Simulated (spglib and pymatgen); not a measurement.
**Al2W: one structure**

A powder of Al2W is hexagonal.

Simulated powder pattern, Cu Kα, λ = 1.54184 Å (kinematic, ideal powder, no thermal factors, no anomalous dispersion; the 18 strongest lines at most, above 1 %, up to 2θ = 90°):

```json
[
 {"2θ (°)": "21.05", "I/Imax (%)": "19"},
 {"2θ (°)": "24.84", "I/Imax (%)": "100"},
 {"2θ (°)": "33.90", "I/Imax (%)": "47"},
 {"2θ (°)": "36.89", "I/Imax (%)": "11"},
 {"2θ (°)": "39.29", "I/Imax (%)": "73"},
 {"2θ (°)": "39.85", "I/Imax (%)": "26"},
 {"2θ (°)": "42.86", "I/Imax (%)": "28"},
 {"2θ (°)": "45.85", "I/Imax (%)": "47"},
 {"2θ (°)": "58.64", "I/Imax (%)": "10"},
 {"2θ (°)": "59.54", "I/Imax (%)": "20"},
 {"2θ (°)": "59.95", "I/Imax (%)": "22"},
 {"2θ (°)": "64.56", "I/Imax (%)": "16"},
 {"2θ (°)": "67.24", "I/Imax (%)": "15"},
 {"2θ (°)": "68.07", "I/Imax (%)": "15"},
 {"2θ (°)": "72.78", "I/Imax (%)": "12"},
 {"2θ (°)": "78.52", "I/Imax (%)": "11"},
 {"2θ (°)": "81.11", "I/Imax (%)": "9.2"},
 {"2θ (°)": "83.11", "I/Imax (%)": "8.1"}
]
```

Problem. Index the lines and give the lattice centring and cell parameters.

Solution. Centring P, a = b = 4.873 Å, c = 6.787 Å, α = β = 90.00°, γ = 120.00°. Lines: 21.05° (1 0 -1 0), 24.84° (1 0 -1 1), 33.90° (1 0 -1 2), 36.89° (1 1 -2 0), 39.29° (1 1 -2 1), 39.85° (0003), 42.86° (2 0 -2 0), 45.85° (1 1 -2 2), 58.64° (1 0 -1 4), 59.54° (2 1 -3 1), 59.95° (2 0 -2 3), 64.56° (2 1 -3 2), 67.24° (1 1 -2 4), 68.07° (3 0 -3 1), 72.78° (3 0 -3 2), 78.52° (2 2 -4 0), 81.11° (1 1 -2 5), 83.11° (2 1 -3 4). The structure behind the pattern has space group P6₄22 (No. 181); the lines alone need not fix it.

The structure is the DFT-relaxed one (GGA, GGA+U or r2SCAN) of Materials Project entry mp-12524. (spglib and pymatgen; tolerance 0.01 Å.)
